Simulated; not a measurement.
# Habitual settings against a tight run: SbO2F (C2/c, 8 atoms in the cell)

Self-consistent single point.

```
SbO2F
1.0
    4.47500    -2.41000     0.00000
    4.47500     2.41000     0.00000
   -2.66220     0.00000     4.43648
Sb O F
2 4 2
Cartesian
  0.90640   1.20500   2.21824
  2.23750  -1.20500   0.00000
 -0.34089   0.34612   3.35092
  6.62870  -0.34612   1.08556
  5.29760   0.34612   3.30380
  0.99021  -0.34612   1.13268
  3.80945  -0.55922   1.10912
  2.47835   0.55922   3.32736
```

Level of theory: PBEsol, PAW files made with PBE (plane waves).

Base settings: basis.ecutwfc = 30.9 Ry; kpoints.mp_grid.grid = 4 4 4; hamiltonian.xc = pbesol; hamiltonian.pseudopotentials = {kind: paw} (the program's default PAW files); scf.occupations.method = gaussian; scf.occupations.width = 0.0037 Ry.

Tight run (finer mesh or higher cutoff; not a proven limit): basis.ecutwfc: 30.9 Ry → 43.4 Ry; kpoints.mp_grid.grid: 4 4 4 → 6 6 6; scf.convergence.dr2_threshold: default (1e-07 eV) → 1e-09 eV. It gave top of the valence band (on the code's own zero) 7.19 eV; gap on the k-point mesh 2.07 eV; pressure 12.13 GPa; largest force (vector length) 0.589 eV/Å.

Quick runs, as changes from the base:
- A: the base itself
- B: basis.ecutwfc: 30.9 Ry → 21.7 Ry; scf.occupations.method: gaussian → cold; scf.occupations.width: 0.0037 Ry → 0.0147 Ry; scf.convergence.dr2_threshold: default (1e-07 eV) → 0.0001 eV
- C: basis.ecutwfc: 30.9 Ry → 18.4 Ry; kpoints.mp_grid.grid: 4 4 4 → 3 3 3; hamiltonian.xc: pbesol → lda; kpoints.mp_grid.shift: default → 0.5 0.5 0.5; scf.convergence.dr2_threshold: default (1e-07 eV) → 0.0001 eV [LDA (PW92)]
- D: basis.ecutwfc: 30.9 Ry → 18.4 Ry; kpoints.mp_grid.grid: 4 4 4 → 6 6 6; scf.occupations.method: gaussian → fermi_dirac; scf.occupations.width: 0.0037 Ry → 0.01 Ry
- E: basis.ecutwfc: 30.9 Ry → 24.6 Ry; kpoints.mp_grid.grid: 4 4 4 → 2 2 2; scf.convergence.dr2_threshold: default (1e-07 eV) → 0.001 eV
- F: hamiltonian.xc: pbesol → b3lyp [B3LYP]
- G: hamiltonian.xc: pbesol → hse06 [HSE06]

Dashes: energy of C, F, G, another energy zero; count of F, G, another kind of functional, whose work the count does not hold.

Gaps are read on each run's own mesh, which may miss the band edges.

† marks runs with another functional, U, potentials or spin treatment: their distance from the tight run is not a convergence error alone.

The count of work is k-points × plane waves × bands × iterations; it is no time. 

Pressures in the table are the program's without its Pulay estimate, at a fixed set of plane waves; the tight run's value above holds the estimate.

The starting cell comes from a database of computed structures (which also holds hypothetical and non-ambient phases and stackings), without a prior relaxation at this level. Its lattice was rescaled by a random factor within 2.5 % of one. Spin-orbit coupling is off. In the base run, with a pressure of about 12 GPa the cell is away from its equilibrium volume at this level.

```
run  energy less tight (meV/atom)  pressure less tight (GPa)  largest miss in a force vector (eV/Å)  gap on the mesh less tight (eV)  count of work / tight
---  ----------------------------  -------------------------  -------------------------------------  -------------------------------  ---------------------
A                             3.7                      -0.42                                  0.003                           -0.001                   0.17
B                           331.9                     -28.01                                  0.102                           -0.038                  0.090
C†                              –                     -93.74                                  0.217                            0.294                  0.029
D                          1270.5                     -84.90                                  0.213                           -0.091                   0.22
E                           100.0                      -9.56                                  0.026                           -0.020                  0.021
F†                              –                       0.62                                  0.222                            1.891                      –
G†                              –                      -4.22                                  0.395                            1.660                      –
```

Among the runs at the tight run's level, the energy misses run from 3.7 to 1270.5 meV/atom.

Left out of this page: 1 run of the series outside the window shown, repeating another row's setting, or not comparable.

Keys are those of the program.
